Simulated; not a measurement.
# Hyperfine shifts in LiMnP2H2O8 from spin-polarised DFT

How far does Mn shift the 7Li, 31P and 1H resonances of LiMnP2H2O8 at 340 K?

Calculated with an electronic-structure code; DFT, PBEsol+U, plane-wave PAW, default files (PAW set soft_2), collinear spin, scalar-relativistic.

### 1. The structure

Symmetry: P2_12_12, No. 18, orthorhombic system. The conventional cell has a = 7.005 Å, b = 8.046 Å, c = 5.281 Å, α = 90.00°, β = 90.00°, γ = 90.00°. Mn has 6 O at 1.92 to 2.31 Å nearest. Nearest to P lie 4 O at 1.54 to 1.58 Å. Nearest to O lie 1 P at 1.55 Å and 1 Mn at 1.95 Å and 1 Li at 2.25 Å. O has 1 P at 1.54 Å and 1 Mn at 1.92 Å nearest. Nearest to O lie 1 H at 1.49 Å and 1 P at 1.54 Å and 1 Mn at 2.31 Å. O has 1 H at 1.05 Å and 1 P at 1.58 Å and 1 Li at 2.02 Å nearest. Farther neighbours and most contacts between anions are not listed.

The cell is a computed entry of the Materials Project; it need not be the form that is stable at ambient conditions. The atoms were relaxed beforehand at this level of theory at fixed cell, with all moments parallel.

### 2. Saturated spin state

The hyperfine field is read from the state with all Mn moments parallel, which stands for the saturated paramagnet. A Hubbard U holds the open shell closer to the ion than the plain functional does, which changes how much spin reaches the ligands.

The input, input.yaml:

```yaml
crystal:
  lattice:
    - [7.0052370028, 0.0, 0.0]
    - [0.0, 8.0458950029, 0.0]
    - [0.0, 0.0, 5.2810255037]
  atoms:
    - { symbol: Mn, position: [0.5, 0.5, 0.7310380471], spin: 4.0 }
    - { symbol: Mn, position: [0.0, 0.0, 0.2689619529], spin: 4.0 }
    - { symbol: P, position: [0.2105414072, 0.1489238513, 0.7725686251] }
    - { symbol: P, position: [0.7894585928, 0.8510761487, 0.7725686251] }
    - { symbol: P, position: [0.2894585928, 0.6489238513, 0.2274313749] }
    - { symbol: P, position: [0.7105414072, 0.3510761487, 0.2274313749] }
    - { symbol: O, position: [0.6952199736, 0.4512666451, 0.4772654253] }
    - { symbol: O, position: [0.3047800264, 0.5487333549, 0.4772654253] }
    - { symbol: O, position: [0.8047800264, 0.9512666451, 0.5227345747] }
    - { symbol: O, position: [0.1952199736, 0.0487333549, 0.5227345747] }
    - { symbol: O, position: [0.1876034512, 0.040964305, 0.0111535015] }
    - { symbol: O, position: [0.8123965488, 0.959035695, 0.0111535015] }
    - { symbol: O, position: [0.6876034512, 0.459035695, 0.9888464985] }
    - { symbol: O, position: [0.3123965488, 0.540964305, 0.9888464985] }
    - { symbol: O, position: [0.4120401688, 0.2250976164, 0.7786272573] }
    - { symbol: O, position: [0.5879598312, 0.7749023836, 0.7786272573] }
    - { symbol: O, position: [0.0879598312, 0.7250976164, 0.2213727427] }
    - { symbol: O, position: [0.9120401688, 0.2749023836, 0.2213727427] }
    - { symbol: O, position: [0.0495743383, 0.2866743147, 0.7773735006] }
    - { symbol: O, position: [0.9504256617, 0.7133256853, 0.7773735006] }
    - { symbol: O, position: [0.5495743383, 0.2133256853, 0.2226264994] }
    - { symbol: O, position: [0.4504256617, 0.7866743147, 0.2226264994] }
    - { symbol: Li, position: [0.5, 0.0, 0.4141135248] }
    - { symbol: Li, position: [0.0, 0.5, 0.5858864752] }
    - { symbol: H, position: [0.9886375874, 0.290132379, 0.9598281425] }
    - { symbol: H, position: [0.0113624126, 0.709867621, 0.9598281425] }
    - { symbol: H, position: [0.4886375874, 0.209867621, 0.0401718575] }
    - { symbol: H, position: [0.5113624126, 0.790132379, 0.0401718575] }
magnetization:
  spin_polarized: true
kpoints:
  mp_grid: { grid: [4, 3, 5] }
scf:
  lower_state_search: "off"
  occupations: { method: fermi_dirac, width: 0.02 }
hamiltonian:
  xc: pbesol
  hubbard: [{ species: Mn, l: d, u_eff: 3.9 }]
output:
  efg:
    contact_densities: true
    quadrupole_moments_barn: { Mn: 0.33, O: -0.02558, Li: -0.0401, H: 0.00285783 }
  forces: false
  write_density: true
  write_potential: true
  elf: true
  volumetric_format: npy
```

Run with:

```sh
> dft run input.yaml --threads 4 --pin off --max-ram 16384MiB --backend cpu --events-out ev --progress --plain --runs-dir out
```

Numbers of over 12 decimals in the logs are rounded to 6 here.

What it wrote:

```text
[a pick of lines, long numbers rounded; other set-up, energy and force rows are left out]
Functional definition: PBEsol
Crystal: 28 atoms, lattice volume = 297.657 Å³
Basis set: ecut = 420 eV, 5821 PW (Γ)
Symmetry: 4 space group operations
Magnetic group: BNS 18.16 (UNI 114), of the structure as read, at distance tolerance 6.7e-5 Å
k-points: 18 of 60 (time reversal used)
Functional: x = pbesol(κ = 0.804, μ = 0.123457), c = pbesol(β = 0.046)
SCF iter   1: F=—  HF=-20182.397988 eV  |F-HF|=—  |Δ(HF+E_count)|=         —  Δρ=2.62e-1 (↑1.03e-1 ↓2.62e-1)  dr2=4.90e2  dr2_m=1.92e1  M=3.265 μB ∫|m|=3.627 μB  β_m=0.30  ethr=3.10e-3  ⟨swp⟩=7.1  Hψ=18180  notcnv=0  defer=197
preconditioner: auto → Kerker (q_TF=auto, 2.450 Å⁻¹)  [metal: Δε(μ)=0.012 eV  Ē_g=16.074 eV  σ=0.020 eV  W_gap=0.15  n_scr=70 (ndim 8)  ℏωp=25.1 eV  f_vac=0.039  D(μ)=25.72/eV (n_scr^D=316)]
SCF iter   2: F=—  HF=-20159.627745 eV  |F-HF|=—  |Δ(HF+E_count)|=    2.28e1  Δρ=7.51e-2 (↑7.51e-2 ↓7.20e-2)  dr2=4.30e1  dr2_m=8.79e-1  M=8.000 μB ∫|m|=8.373 μB  β_m=0.30  ethr=3.10e-3  ⟨swp⟩=5.3  Hψ=11752  notcnv=0  defer=793
preconditioner: auto → Resta (q_TF=auto, 2.450 Å⁻¹)  ε∞=3.3  [insulator: Δε(μ)=0.902 eV  Ē_g=16.634 eV  σ=0.020 eV  W_gap=1.00  n_scr=70 (ndim 8)  ℏωp=25.1 eV  f_vac=0.033  D(μ)=0.00/eV (n_scr^D=0)  ε∞_Penn≈3.3]
SCF iter   3: F=—  HF=-20151.510487 eV  |F-HF|=—  |Δ(HF+E_count)|=    8.12e0  Δρ=4.36e-2 (↑3.65e-2 ↓4.36e-2)  dr2=1.18e1  dr2_m=5.36e-1  M=8.000 μB ∫|m|=8.492 μB  β_m=0.30  ethr=3.10e-3  ⟨swp⟩=3.7  Hψ=7979  notcnv=0  defer=865
SCF iter   4: F=—  HF=-20149.875245 eV  |F-HF|=—  |Δ(HF+E_count)|=    1.64e0  Δρ=2.38e-2 (↑1.90e-2 ↓2.38e-2)  dr2=2.41e0  dr2_m=4.60e-1  M=8.000 μB ∫|m|=8.612 μB  β_m=0.40  ethr=3.10e-3  ⟨swp⟩=3.2  Hψ=7855  notcnv=0  defer=870
SCF iter   5: F=—  HF=-20150.164146 eV  |F-HF|=—  |Δ(HF+E_count)|=   2.89e-1  Δρ=1.33e-2 (↑1.00e-2 ↓1.33e-2)  dr2=6.75e-1  dr2_m=1.31e-1  M=8.000 μB ∫|m|=8.633 μB  β_m=0.56  ethr=1.54e-3  ⟨swp⟩=2.6  Hψ=5076  notcnv=0  defer=872
SCF iter   6: F=—  HF=-20150.439195 eV  |F-HF|=—  |Δ(HF+E_count)|=   2.75e-1  Δρ=2.28e-3 (↑2.28e-3 ↓2.09e-3)  dr2=5.65e-2  dr2_m=1.92e-3  M=8.000 μB ∫|m|=8.644 μB  β_m=0.61  ethr=4.33e-4  ⟨swp⟩=3.1  Hψ=6309  notcnv=0  defer=872
SCF iter   7: F=—  HF=-20150.444662 eV  |F-HF|=—  |Δ(HF+E_count)|=   5.47e-3  Δρ=1.33e-3 (↑1.33e-3 ↓9.52e-4)  dr2=1.33e-2  dr2_m=7.70e-4  M=8.000 μB ∫|m|=8.629 μB  β_m=0.65  ethr=3.62e-5  ⟨swp⟩=2.9  Hψ=6558  notcnv=0  defer=872
SCF iter   8: F=—  HF=-20150.450610 eV  |F-HF|=—  |Δ(HF+E_count)|=   5.95e-3  Δρ=5.27e-4 (↑3.94e-4 ↓5.27e-4)  dr2=2.83e-3  dr2_m=8.01e-5  M=8.000 μB ∫|m|=8.623 μB  β_m=0.81  ethr=8.50e-6  ⟨swp⟩=2.8  Hψ=5250  notcnv=0  defer=872
SCF iter   9: F=—  HF=-20150.453767 eV  |F-HF|=—  |Δ(HF+E_count)|=   3.16e-3  Δρ=3.76e-4 (↑3.76e-4 ↓3.58e-4)  dr2=1.50e-3  dr2_m=5.45e-6  M=8.000 μB ∫|m|=8.617 μB  β_m=0.74  ethr=1.82e-6  ⟨swp⟩=2.9  Hψ=6847  notcnv=0  defer=872
SCF iter  10: F=—  HF=-20150.454157 eV  |F-HF|=—  |Δ(HF+E_count)|=   3.90e-4  Δρ=9.55e-5 (↑9.55e-5 ↓6.07e-5)  dr2=5.85e-5  dr2_m=2.14e-6  M=8.000 μB ∫|m|=8.614 μB  β_m=0.79  ethr=9.59e-7  ⟨swp⟩=2.1  Hψ=5243  notcnv=0  defer=872
SCF iter  11: F=—  HF=-20150.454609 eV  |F-HF|=—  |Δ(HF+E_count)|=   4.52e-4  Δρ=6.05e-5 (↑6.05e-5 ↓3.84e-5)  dr2=2.18e-5  dr2_m=9.07e-7  M=8.000 μB ∫|m|=8.613 μB  β_m=0.76  ethr=3.75e-8  ⟨swp⟩=2.2  Hψ=5950  notcnv=0  defer=872
SCF iter  12: F=—  HF=-20150.454614 eV  |F-HF|=—  |Δ(HF+E_count)|=   4.64e-6  Δρ=2.38e-5 (↑2.38e-5 ↓2.06e-5)  dr2=4.53e-6  dr2_m=5.62e-8  M=8.000 μB ∫|m|=8.613 μB  β_m=0.76  ethr=1.40e-8  ⟨swp⟩=2.0  Hψ=5565  notcnv=0  defer=872
SCF iter  13: F=—  HF=-20150.454618 eV  |F-HF|=—  |Δ(HF+E_count)|=   4.32e-6  Δρ=1.32e-5 (↑1.32e-5 ↓8.51e-6)  dr2=1.15e-6  dr2_m=2.16e-8  M=8.000 μB ∫|m|=8.613 μB  β_m=0.73  ethr=2.90e-9  ⟨swp⟩=2.5  Hψ=5518  notcnv=0  defer=872
SCF iter  14: F=-20150.454619 eV  HF=-20150.454618 eV  |F-HF|=5.59e-8  |Δ(HF+E_count)|=   6.53e-7  Δρ=2.84e-6 (↑2.84e-6 ↓2.82e-6)  dr2=8.64e-8  dr2_m=9.30e-10  M=8.000 μB ∫|m|=8.613 μB  ethr=6.41e-11  ⟨swp⟩=15.6  Hψ=25755  notcnv=0
SCF 1 converged in 14 iterations: F = -20150.454619 eV  dr2 = 8.64e-8
SCF converged after 14 iterations
Magnetization: 8.0000 μB (82.0000 up, 74.0000 down)
Absolute magnetization: 8.6318 μB (∫|ρ↑−ρ↓|, with the PAW one-centre terms)
Per-site moments (μB) at R_I (Å): [(3.393431, 0.792326), (3.393431, 0.792326), (0.00417533, 0.634750), (0.00417533, 0.634750), (0.00417533, 0.634750), (0.00417533, 0.634750), (-0.015683, 0.639324), (-0.015683, 0.639324), (-0.015683, 0.639324), (-0.015683, 0.639324), (-0.017622, 0.634750), (-0.017622, 0.634750), (-0.017622, 0.634750), (-0.017622, 0.634750), (0.00955805, 0.613325), (0.00955805, 0.613325), (0.00955805,  [...]
Free energy (F): -20150.454619 eV
Fermi energy:    4.370836 eV
--- PAW observables at the nuclei: V_zz in 10²¹ V/m², potentials from the cell's mean, atoms counted from 1 ---
  atom   1  Mn V_zz =    +1.252769   η = 0.9482   by run symmetry: allowed   C_q = +9.9963 MHz
            electrostatic potential = -3022.310001 V   contact ρ = 87586.858175 e/Å³   contact ρ_s (e/Å³): all electrons -2.887245, valence +5.747564
  atom   2  Mn V_zz =    +1.252769   η = 0.9482   by run symmetry: allowed   C_q = +9.9963 MHz
[...]
electrostatic potential = -618.798261 V   contact ρ = 2142.286963 e/Å³   contact ρ_s (e/Å³): all electrons -0.017251, valence -0.048522
  atom  11  O  V_zz =   +10.551268   η = 0.3918   by run symmetry: allowed   C_q = -6.5262 MHz
            electrostatic potential = -619.058569 V   contact ρ = 2142.554051 e/Å³   contact ρ_s (e/Å³): all electrons +0.036810, valence -0.000940
  atom  12  O  V_zz =   +10.551268   η = 0.3918   by run symmetry: allowed   C_q = -6.5262 MHz
            electrostatic potential = -619.058569 V   contact ρ = 2142.554051 e/Å³   contact ρ_s (e/Å³): all electrons +0.036810, valence -0.000940
  atom  13  O  V_zz =   +10.551268   η = 0.3918   by run symmetry: allowed   C_q = -6.5262 MHz
            electrostatic potential = -619.058569 V   contact ρ = 2142.554051 e/Å³   contact ρ_s (e/Å³): all electrons +0.036810, valence -0.000940
  atom  14  O  V_zz =   +10.551268   η = 0.3918   by run symmetry: allowed   C_q = -6.5262 MHz
            electrostatic potential = -619.058569 V   contact ρ = 2142.554051 e/Å³   contact ρ_s (e/Å³): all electrons +0.036810, valence -0.000940
  atom  15  O  V_zz =    +8.252485   η = 0.3267   by run symmetry: allowed   C_q = -5.1043 MHz
            electrostatic potential = -619.206226 V   contact ρ = 2143.207895 e/Å³   contact ρ_s (e/Å³): all electrons +0.485014, valence +0.488627
  atom  16  O  V_zz =    +8.252485   η = 0.3267   by run symmetry: allowed   C_q = -5.1043 MHz
            electrostatic potential = -619.206226 V   contact ρ = 2143.207895 e/Å³   contact ρ_s (e/Å³): all electrons +0.485014, valence +0.488627
  atom  17  O  V_zz =    +8.252485   η = 0.3267   by run symmetry: allowed   C_q = -5.1043 MHz
            electrostatic potential = -619.206226 V   contact ρ = 2143.207895 e/Å³   contact ρ_s (e/Å³): all electrons +0.485014, valence +0.488627
  atom  18  O  V_zz =    +8.252485   η = 0.3267   by run symmetry: allowed   C_q = -5.1043 MHz
            electrostatic potential = -619.206226 V   contact ρ = 2143.207895 e/Å³   contact ρ_s (e/Å³): all electrons +0.485014, valence +0.488627
  atom  19  O  V_zz =   +10.318982   η = 0.9729   by run symmetry: allowed   C_q = -6.3825 MHz
            electrostatic potential = -618.462412 V   contact ρ = 2141.669192 e/Å³   contact ρ_s (e/Å³): all electrons +0.019986, valence +0.021940
  atom  20  O  V_zz =   +10.318982   η = 0.9729   by run symmetry: allowed   C_q = -6.3825 MHz
            electrostatic potential = -618.462412 V   contact ρ = 2141.669192 e/Å³   contact ρ_s (e/Å³): all electrons +0.019986, valence +0.021940
  atom  21  O  V_zz =   +10.318982   η = 0.9729   by run symmetry: allowed   C_q = -6.3825 MHz
            electrostatic potential = -618.462412 V   contact ρ = 2141.669192 e/Å³   contact ρ_s (e/Å³): all electrons +0.019986, valence +0.021940
  atom  22  O  V_zz =   +10.318982   η = 0.9729   by run symmetry: allowed   C_q = -6.3825 MHz
            electrostatic potential = -618.462412 V   contact ρ = 2141.669192 e/Å³   contact ρ_s (e/Å³): all electrons +0.019986, valence +0.021940
  atom  23  Li V_zz =    +0.144384   η = 0.6225   by run symmetry: allowed   C_q = -0.1400 MHz
            electrostatic potential = -166.892721 V   contact ρ = 92.832137 e/Å³   contact ρ_s (e/Å³): all electrons +0.003488, valence +0.003380
  atom  24  Li V_zz =    +0.144384   η = 0.6225   by run symmetry: allowed   C_q = -0.1400 MHz
            electrostatic potential = -166.892721 V   contact ρ = 92.832137 e/Å³   contact ρ_s (e/Å³): all electrons +0.003488, valence +0.003380
  atom  25  H  V_zz =    +1.692171   η = 0.2328   by run symmetry: allowed   C_q = +0.1169 MHz
            electrostatic potential = -36.320191 V   contact ρ = 2.368741 e/Å³   contact ρ_s (e/Å³): all electrons +0.000338, valence +0.000337
  atom  26  H  V_zz =    +1.692171   η = 0.2328   by run symmetry: allowed   C_q = +0.1169 MHz
            electrostatic potential = -36.320191 V   contact ρ = 2.368741 e/Å³   contact ρ_s (e/Å³): all electrons +0.000338, valence +0.000337
  atom  27  H  V_zz =    +1.692171   η = 0.2328   by run symmetry: allowed   C_q = +0.1169 MHz
            electrostatic potential = -36.320191 V   contact ρ = 2.368741 e/Å³   contact ρ_s (e/Å³): all electrons +0.000338, valence +0.000337
  atom  28  H  V_zz =    +1.692171   η = 0.2328   by run symmetry: allowed   C_q = +0.1169 MHz
            electrostatic potential = -36.320191 V   contact ρ = 2.368741 e/Å³   contact ρ_s (e/Å³): all electrons +0.000338, valence +0.000337
--- Band table (eV; the first three rows and the last of 36) ---
  k-point 0 ↑: bands = ["-77.4366", "-77.4366", "-46.3584", "-46.3584", "-46.3248", "-46.3248", "-46.0528", "-46.0528", "-39.0507", "-39.0507", "-17.2729", "-17.0453", "-16.8133", "-16.7436", "-15.3105", "-15.2644", "-14.8346", "-14.8099", "-14.2728", "-14.2519", "-14.2283", "-14.2187", "-14.1874", "-13.9879", "-13.9488", "-13.9165", "-5.5735", "-5.2452", "-4.8730", "-4.3624", "-3.6996", "-3.5102", "-3.3256", "-3.133 [...]
  k-point 1 ↑: bands = ["-77.4366", "-77.4366", "-46.3584", "-46.3584", "-46.3248", "-46.3248", "-46.0528", "-46.0528", "-39.0507", "-39.0507", "-17.2321", "-17.0347", "-16.8085", "-16.7463", "-15.2862", "-15.2479", "-14.8430", "-14.8114", "-14.4201", "-14.3490", "-14.2297", "-14.2012", "-14.1128", "-13.9828", "-13.9586", "-13.9252", "-5.4306", "-5.2138", "-4.7133", "-4.4060", "-3.6276", "-3.4342", "-3.3618", "-3.158 [...]
  k-point 2 ↑: bands = ["-77.4366", "-77.4366", "-46.3584", "-46.3584", "-46.3248", "-46.3248", "-46.0528", "-46.0528", "-39.0507", "-39.0507", "-17.1550", "-17.0165", "-16.8105", "-16.7515", "-15.2407", "-15.2193", "-14.8435", "-14.8159", "-14.5488", "-14.5041", "-14.2447", "-14.2259", "-14.0483", "-13.9824", "-13.9730", "-13.9412", "-5.2377", "-5.1617", "-4.4776", "-4.3292", "-3.4046", "-3.3989", "-3.2291", "-3.172 [...]
  k-point 17 ↓: bands = ["-73.1146", "-73.1146", "-42.3271", "-42.3271", "-42.3053", "-42.3053", "-41.3893", "-41.3893", "-39.0497", "-39.0497", "-16.9788", "-16.9788", "-16.8979", "-16.8979", "-15.0184", "-15.0184", "-14.9938", "-14.9938", "-14.5112", "-14.5112", "-14.2253", "-14.2253", "-13.9960", "-13.9960", "-13.9307", "-13.9307", "-4.7959", "-4.7959", "-4.7269", "-4.7269", "-3.0929", "-3.0929", "-2.9401", "-2.94 [...]
Occupation matrices written to <dir>
```

Elapsed: 48 s, on 4 threads of Intel Xeon Platinum 8488C (Sapphire Rapids), shared host; peak memory 1.7 GiB.

The cell holds 8.00 μB on 2 Mn, so S = 2.00. The contact field is B = (2μ₀/3) μB ρ_s, 7.769 T for 1 e/Å³, and A_iso = γB/(2πS) sums over all ions. The valence part leaves out the polarisation of the shells that the files keep in the core (H has none; for Li and Na most or all inner electrons count as valence):

| site | atom | atoms in cell | links to Mn | field (T) | valence part (T) | A_iso (MHz) |
| --- | --- | --- | --- | --- | --- | --- |
| Li | 23 | 2 | 2 Mn through links of 117° (2) | 0.0271 | 0.0263 | 0.224 |
| P | 3 | 4 | 3 Mn through links of 129 to 137° (2) and 138° (1) | 2.25 | 2.20 | 19.4 |
| H | 25 | 4 | no Mn linked through a nearest anion | 0.00262 | 0.00262 | 0.0558 |
| O(1) | 7 | 4 | bonded to 1 Mn at 1.95 Å | -0.134 | -0.377 | 0.387 |
| O(2) | 11 | 4 | bonded to 1 Mn at 1.92 Å | 0.286 | -0.00730 | -0.826 |
| O(3) | 15 | 4 | bonded to 1 Mn at 2.31 Å | 3.77 | 3.80 | -10.9 |
| O(4) | 19 | 4 | no Mn within 3.2 Å | 0.155 | 0.170 | -0.448 |

Spin density in the bc plane at fractional x = 0.000, with atoms of Mn and Li and H within 0.2 Å of it.

Values in e/Å³, 8 rows by 16 columns, each cell a mean:
```
0.0 0.0 0.0 0.0 0.0 0.0 0.0 0.0 0.0 0.0 0.0 0.0 0.0 0.0 0.0 0.0
0.0 0.0 0.0 0.0 0.0 0.0 0.0 0.0 0.0 0.0 0.0 0.0 0.0 0.0 0.0 0.0
0.0 0.0 0.0 0.0 0.0 0.0 0.0 0.0 0.0 0.0 0.0 0.0 0.0 0.0 0.0 0.0
0.0 0.0 0.0 0.0 0.0 0.0 0.0 0.0 0.0 0.0 0.0 0.0 0.0 0.0 0.0 0.0
0.6 0.2 0.0 0.0 0.0 0.0 0.0 0.0 0.0 0.0 0.0 0.0 0.0 0.0 0.1 0.4
5.1 1.1 0.1 0.0 0.0 0.0 0.0 0.0 0.0 0.0 0.0 0.0 0.0 0.0 0.4 3.4
1.9 0.5 0.0 0.0 0.0 0.0 0.0 0.0 0.0 0.0 0.0 0.0 0.0 0.0 0.2 1.3
0.1 0.0 0.0 0.0 0.0 0.0 0.0 0.0 0.0 0.0 0.0 0.0 0.0 0.0 0.0 0.1
```
Columns run along b (8.0 Å), rows up along c (5.3 Å). Atoms in or near the plane, at fractional coordinates: Mn at (0.00, 0.27), Li at (0.50, 0.59), H at (0.29, 0.96), H at (0.71, 0.96).

(Continued in part 2 of 2.)

[Logs are printed without paths, hosts, clocks, repeated set-up lines and the standing remarks that a program may print on its own settings, such as how far it seeks lower states.]

[Hosts, paths, dates, database ids (printed as entryN), source tags and the programs' standing remarks are cut or masked in the printed files.]
